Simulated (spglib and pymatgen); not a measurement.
WOF$_{4}$: a form to analyse

Input:

```cif
data_F16O4W4
_chemical_formula_sum 'W4 O4 F16'
_space_group_name_H-M_alt 'P 1'
_space_group_IT_number 1
_cell_length_a 8.39742
_cell_length_b 8.39742
_cell_length_c 5.08013
_cell_angle_alpha 93.237
_cell_angle_beta 93.237
_cell_angle_gamma 112.334
loop_
_space_group_symop_operation_xyz
  'x, y, z'
loop_
_atom_site_label
_atom_site_type_symbol
_atom_site_fract_x
_atom_site_fract_y
_atom_site_fract_z
_atom_site_occupancy
W1 W 0.75620 0.75620 0.23520 1
W2 W 0.24380 0.24380 0.76480 1
W3 W 0.19110 0.80890 0.00000 1
W4 W 0.80890 0.19110 0.00000 1
O1 O 0.21800 0.02600 0.88090 1
O2 O 0.78200 0.97400 0.11910 1
O3 O 0.97400 0.78200 0.11910 1
O4 O 0.02600 0.21800 0.88090 1
F1 F 0.45590 0.26830 0.64450 1
F2 F 0.54410 0.73170 0.35550 1
F3 F 0.73170 0.54410 0.35550 1
F4 F 0.26830 0.45590 0.64450 1
F5 F 0.64480 0.64480 0.91150 1
F6 F 0.35520 0.35520 0.08850 1
F7 F 0.69730 0.08530 0.67310 1
F8 F 0.30270 0.91470 0.32690 1
F9 F 0.91470 0.30270 0.32690 1
F10 F 0.08530 0.69730 0.67310 1
F11 F 0.83080 0.40340 0.88120 1
F12 F 0.16920 0.59660 0.11880 1
F13 F 0.59660 0.16920 0.11880 1
F14 F 0.40340 0.83080 0.88120 1
F15 F 0.13860 0.13860 0.43150 1
F16 F 0.86140 0.86140 0.56850 1
```

Task: Reduce this cell to its standard setting and name the space group.

Result: Monoclinic, point group 2/m, Pearson symbol mS48; the primitive cell holds 24 atoms. Sites, in one of the equivalent choices of origin:

Space group C2/m (No. 12); a = 9.3510 Å, b = 13.9508 Å, c = 5.0801 Å, α = γ = 90.00°, β = 95.82°

```json
[
 {"atom": "W", "site": "4i", "symmetry": "m", "x": "0.2562", "y": "0.5000", "z": "0.2352"},
 {"atom": "W", "site": "4g", "symmetry": "2", "x": "0.0000", "y": "0.1911", "z": "0.0000"},
 {"atom": "O", "site": "8j", "symmetry": "1", "x": "0.3780", "y": "0.4040", "z": "0.1191"},
 {"atom": "F", "site": "8j", "symmetry": "1", "x": "0.1379", "y": "0.4062", "z": "0.3555"},
 {"atom": "F", "site": "4i", "symmetry": "m", "x": "0.3552", "y": "0.0000", "z": "0.0885"},
 {"atom": "F", "site": "8j", "symmetry": "1", "x": "0.1087", "y": "0.1940", "z": "0.3269"},
 {"atom": "F", "site": "8j", "symmetry": "1", "x": "0.3829", "y": "0.2137", "z": "0.1188"},
 {"atom": "F", "site": "4i", "symmetry": "m", "x": "0.1386", "y": "0.0000", "z": "0.4315"}
]
```

Structure: Materials Project mp-540636, relaxed with DFT. Analysis: spglib and pymatgen, 0.01 Å.
